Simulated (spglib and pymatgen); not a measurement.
```
NaVS2
1.0
    1.78581     1.03104     6.66813
   -1.78581     1.03104     6.66813
    0.00000    -2.06208     6.66813
Na V S
1 1 2
Direct
  0.16621   0.16621   0.16621
  0.99776   0.99776   0.99776
  0.59772   0.59772   0.59772
  0.39830   0.39830   0.39830
```

**Question.** Give the reciprocal lattice vectors (with 2π) and the volume of the Brillouin zone.

**Answer.** rows in 1/Å:
```
 1.7592   1.0157   0.3141
-1.7592   1.0157   0.3141
 0.0000  -2.0313   0.3141
```

Zone volume 3.367 Å⁻³.

**Question.** Reduce the Γ-centred 8×8×8 Monkhorst–Pack mesh by symmetry and time reversal: how many points are left?

**Answer.** 65 of 512.

**Question.** Give a standard band path and its points in this reciprocal basis.

**Answer.** Several could match; the one computed here: the path of Hinuma et al. (seekpath, lattice type hR1): Γ–T, T–H_2, H_0–L, L–Γ, Γ–S_0, S_2–F, F–Γ.

```csv
point,k1,k2,k3
Γ,0.0000,0.0000,0.0000
T,0.5000,0.5000,0.5000
H_2,0.8174,0.1826,0.5000
H_0,0.5000,-0.1826,0.1826
L,0.5000,0.0000,0.0000
S_0,0.3413,-0.3413,0.0000
S_2,0.6587,0.0000,0.3413
F,0.5000,0.0000,0.5000
```

Coordinates from mp-10225 of the Materials Project (computed, not measured). By spglib and pymatgen, symprec 0.01 Å.
